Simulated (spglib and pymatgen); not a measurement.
La₂NiO₄ in P4₂/ncm

Space group P4₂/ncm, origin choice 1 (No. 138); a = b = 5.608 Å, c = 12.423 Å, α = β = γ = 90.00°

```json
[
 {"atom": "La", "site": "8i", "symmetry": "..m", "x": "0.2628", "y": "0.2372", "z": "0.1130"},
 {"atom": "Ni", "site": "4d", "symmetry": "..2/m", "x": "0.7500", "y": "0.7500", "z": "0.7500"},
 {"atom": "O", "site": "4a", "symmetry": "2.22", "x": "0.0000", "y": "0.0000", "z": "0.2500"},
 {"atom": "O", "site": "4e", "symmetry": "2.mm", "x": "0.0000", "y": "0.5000", "z": "0.2252"},
 {"atom": "O", "site": "8i", "symmetry": "..m", "x": "0.7035", "y": "0.2035", "z": "0.0707"}
]
```

Question: Do the factor-group analysis of the Γ-point phonons.

Answer: Point group 4/mmm, 28 atoms in the primitive cell, 84 modes. Γ = 5A1g + 3A2g + 3B1g + 5B2g + 10Eg + 3A1u + 8A2u + 8B1u + 3B2u + 13Eu. Acoustic: A2u + Eu. IR active: 7A2u + 12Eu. Raman active: 5A1g + 3B1g + 5B2g + 10Eg. Silent: 3A2g + 3A1u + 8B1u + 3B2u. (Labels as in phonopy's character tables, standard setting.)

Structure: Materials Project mp-21874, relaxed with DFT. Analysis: spglib and pymatgen, 0.01 Å.
